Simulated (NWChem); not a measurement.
System meant: C$_{2}$H$_{6}$HfS; SMILES [CH3][Hf]([CH3])=[S]

NWChem input:

```
start job
memory heap 200 mb stack 900 mb global 1100 mb
geometry units angstroms noautoz
  Hf     0.003384    -0.148725     0.921755
  S     -0.041827     1.871044     0.010461
  C      1.718424    -1.163649    -0.021051
  H      1.580061    -1.191238    -1.116018
  H      1.808530    -2.209752     0.332235
  H      2.676077    -0.645624     0.163425
  C     -1.719564    -1.210141     0.047178
  H     -1.766015    -2.258044     0.403675
  H     -1.625355    -1.235044    -1.052494
  H     -2.682988    -0.718903     0.270706
end
basis spherical
  Hf library def2-svp
  S library def2-svp
  C library def2-svp
  H library def2-svp
end
dft
  xc xpbe96 cpbe96
  iterations 150
  mulliken
end
task dft energy
```

End of the output:

```
          Convergence Information
          -----------------------
          Convergence aids based upon iterative change in
          total energy or number of iterations.
          Levelshifting, if invoked, occurs when the
          HOMO/LUMO gap drops below (HL_TOL):  1.00D-02
          DIIS, if invoked, will attempt to extrapolate
          using up to (NFOCK): 10 stored Fock matrices.

                    Damping( 0%)  Levelshifting(0.5)       DIIS
                  --------------- ------------------- ---------------
          dE  on:    start            ASAP                start
          dE off:    2 iters        150 iters           150 iters

      Screening Tolerance Information
      -------------------------------
          Density screening/tol_rho:  1.00D-10
          AO Gaussian exp screening on grid/accAOfunc:  14
          CD Gaussian exp screening on grid/accCDfunc:  20
          XC Gaussian exp screening on grid/accXCfunc:  20
          Schwarz screening/accCoul:  1.00D-08

      Superposition of Atomic Density Guess
      -------------------------------------

      charge =      72.0 Hf (Hafnium)

      symmetry species            s     p     d     f
      number of basis functions = 7     6     5     1
      number of cont. functions = 6     3     2     1
      number of closed shells   = 6     4     2     1
      number of open shells     = 0     0     1     0
      open shell occupation     = 0     0     2     0
 ------------------------------------------------------------------------
 atomscf:atomd: error in atom scf                   0
 ------------------------------------------------------------------------
 ------------------------------------------------------------------------
  current input line :
    26: task dft energy
 ------------------------------------------------------------------------
 ------------------------------------------------------------------------
 This error has not yet been assigned to a category
 ------------------------------------------------------------------------
 For more information see the NWChem manual at https://nwchemgit.github.io

0:atomscf:atomd: error in atom scf:Received an Error in Communication
```

### Question
Can this run be used? If not, why, and what is the fix?

### Answer
The program stopped with an error. Cause: the def2 basis of a heavy element holds valence functions alone and wants its effective core potential (without it all electrons must fit into that basis). This input runs:
```
start job
memory heap 200 mb stack 900 mb global 1100 mb
geometry units angstroms noautoz
  Hf     0.003384    -0.148725     0.921755
  S     -0.041827     1.871044     0.010461
  C      1.718424    -1.163649    -0.021051
  H      1.580061    -1.191238    -1.116018
  H      1.808530    -2.209752     0.332235
  H      2.676077    -0.645624     0.163425
  C     -1.719564    -1.210141     0.047178
  H     -1.766015    -2.258044     0.403675
  H     -1.625355    -1.235044    -1.052494
  H     -2.682988    -0.718903     0.270706
end
basis spherical
  Hf library def2-svp
  S library def2-svp
  C library def2-svp
  H library def2-svp
end
ecp
  Hf library def2-ecp
end
dft
  xc xpbe96 cpbe96
  iterations 150
  mulliken
end
task dft energy
```
It converges to -525.59533 Ha (PBE/def2-SVP with def2 effective core potentials on Hf).
